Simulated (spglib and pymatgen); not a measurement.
Space group P6₃ (No. 173); a = 10.9243 Å, b = 10.9243 Å, c = 6.3298 Å, α = 90.00°, β = 90.00°, γ = 120.00°

```json
[
 {"atom": "La", "site": "6c", "symmetry": "1", "x": "0.2235", "y": "0.3569", "z": "0.1175"},
 {"atom": "Ag", "site": "2a", "symmetry": "3..", "x": "0.0000", "y": "0.0000", "z": "0.0540"},
 {"atom": "Sn", "site": "2b", "symmetry": "3..", "x": "0.6667", "y": "0.3333", "z": "0.1994"},
 {"atom": "Se", "site": "2b", "symmetry": "3..", "x": "0.3333", "y": "0.6667", "z": "0.3006"},
 {"atom": "Se", "site": "6c", "symmetry": "1", "x": "0.2696", "y": "0.1033", "z": "0.0929"},
 {"atom": "Se", "site": "6c", "symmetry": "1", "x": "0.5750", "y": "0.0888", "z": "0.3710"}
]
```

### Question
Treat the ions as point charges La +3, Ag +1, Sn +4, Se -2: what are the Madelung potentials and the lattice sum per formula unit?

### Answer
Ewald energy -286.88 eV per La3AgSnSe7 (-27679 kJ/mol). Potentials: La (6c) -23.04 V, Ag (2a) -7.68 V, Sn (2b) -31.67 V, Se (2b) 17.21 V, Se (6c at 0.270, 0.103, 0.093) 16.80 V, Se (6c at 0.575, 0.089, 0.371) 16.14 V (zero of potential: the cell average). This is the point-charge term alone, without repulsion, polarisation or covalency.

The structure is the DFT-relaxed one (GGA, GGA+U or r2SCAN) of Materials Project entry mp-17155. Worked out with spglib and pymatgen to 0.01 Å.
